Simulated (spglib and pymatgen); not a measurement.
Simulated powder pattern, Cu Kα1, λ = 1.54056 Å (kinematic, ideal powder, no thermal factors, no anomalous dispersion; the 14 strongest lines at most, above 1 %, up to 2θ = 90°):

| 2θ (°) | I/Imax (%) |
|---|---|
| 36.07 | 85 |
| 40.34 | 49 |
| 41.45 | 20 |
| 41.78 | 100 |
| 42.04 | 32 |
| 43.48 | 56 |
| 45.50 | 40 |
| 48.13 | 16 |
| 48.76 | 18 |
| 67.74 | 18 |
| 68.76 | 22 |
| 69.99 | 26 |
| 75.83 | 17 |
| 76.51 | 31 |

Question: Pick the candidate that matches the pattern.
(A) NbCo2, Fd-3m, origin choice 1 (No. 227), a = b = c = 6.7917 Å, α = β = γ = 90.00°
(B) Nb3Si2, P4/mbm (No. 127), a = b = 6.7456 Å, c = 3.5214 Å, α = β = γ = 90.00°
(C) Nb7Co6, R-3m, hexagonal axes (No. 166), a = b = 4.9760 Å, c = 26.1196 Å, α = β = 90.00°, γ = 120.00°
(D) NbCo2, P6₃/mmc (No. 194), a = b = 4.7815 Å, c = 7.7651 Å, α = β = 90.00°, γ = 120.00°

Answer: C, Nb7Co6, R-3m, hexagonal axes (No. 166), a = b = 4.9760 Å, c = 26.1196 Å, α = β = 90.00°, γ = 120.00°

Other candidates: NbCo2, DFT-relaxed, Materials Project mp-670; Nb3Si2, DFT-relaxed, Materials Project mp-1078996; NbCo2, DFT-relaxed, Materials Project mp-1101983.

Structure: Materials Project mp-1104334, relaxed with DFT. By spglib and pymatgen, symprec 0.01 Å.
